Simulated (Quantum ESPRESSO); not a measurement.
Quantum ESPRESSO 7.5 runs on several systems. Levels: (1) DFT, PBE, plane waves, PseudoDojo 0.5 standard norm-conserving PBE (local tails restored to the Coulomb form); (2) DFT, PBE, plane waves, SSSP 1.1.2 efficiency PBE. Common settings: task = scf, tprnfor = true, tstress = false, diagonalization = david (default), mixing_mode = plain (default), mixing_beta = 0.7 (default), mixing_ndim = 8 (default).

One run each, counts alone.

```tsv
no.	system	kind	level	k_points	ecutwfc	ecutrho	occupations	k-points computed	bands	electrons	layout	SCF iterations
1	rock-salt NiO (type II order), antiferromagnetic, 4 atoms, spin-polarised from an antiferromagnetic start (nspin = 2, starting_magnetization ±0.2 on Ni)	compound, bulk, spin-polarised	(1)	5×5×5	98 Ry	392 Ry	smearing	19	29	48	8 ranks	11
2	graphene sheet, 2x2, atoms displaced (C8), 8 atoms	group-14 elements, slab or sheet	(1)	3×3×1	82 Ry	328 Ry	smearing	5	20	32	8 ranks	10
3	fcc Pd with a vacancy, atoms displaced (Pd7), unrelaxed at the host's lattice constant, 7 atoms	metal, bulk	(1)	3×3×3	82 Ry	328 Ry	smearing	14	76	126	8 ranks	16
4	diamond-structure Si, atoms displaced (Si24), 24 atoms	group-14 elements, bulk	(2)	3×3×1	45 Ry	360 Ry	fixed	5	48	96	8 ranks	12
5	bcc Li, atoms displaced (Li10), 10 atoms	metal, long cell	(2)	5×5×1	45 Ry	360 Ry	smearing	13	19	30	8 ranks	16
6	MoS2 sheet, 1x1, atoms displaced, 3 atoms	compound, slab or sheet	(2)	8×8×1	45 Ry	360 Ry	fixed	34	13	26	8 ranks	21
```

Changes, each made alone in every run:
A. diagonalization: david (default) → paro
B. diagonalization: david (default) → rmm-paro
C. diagonalization: david (default) → rmm-davidson; diago_rmm_conv: false (default) → true

**Question.** Where does each change help in SCF iterations, and where does it hurt (bar: 25 % and three or more)?

**Answer.** 
- A helps for 5, 6 and costs for no system; within the bar: 1, 2, 3, 4.
- B helps for no system and costs for 1, 3, 5, 6; within the bar: 2, 4.
- C helps for no system and costs for 1, 3, 5, 6; within the bar: 2, 4.

| no. | before | A (ratio) | B (ratio) | C (ratio) |
|---|---|---|---|---|
| 1 | 11 | 10 (0.91) | 14 (1.3) | 15 (1.4) |
| 2 | 10 | 10 (1.0) | 12 (1.2) | 12 (1.2) |
| 3 | 16 | 16 (1.0) | 21 (1.3) | 21 (1.3) |
| 4 | 12 | 11 (0.92) | 12 (1.0) | 12 (1.0) |
| 5 | 16 | 11 (0.69) | 23 (1.4) | 24 (1.5) |
| 6 | 21 | 9 (0.43) | 63 (3.0) | 62 (3.0) |

Pairs with a ratio agree in their result (bars such as 1.0 meV/atom in energy, 0.020 μB/atom in absolute magnetization). An iteration's cost differs between solvers, so these counts don't give the time.
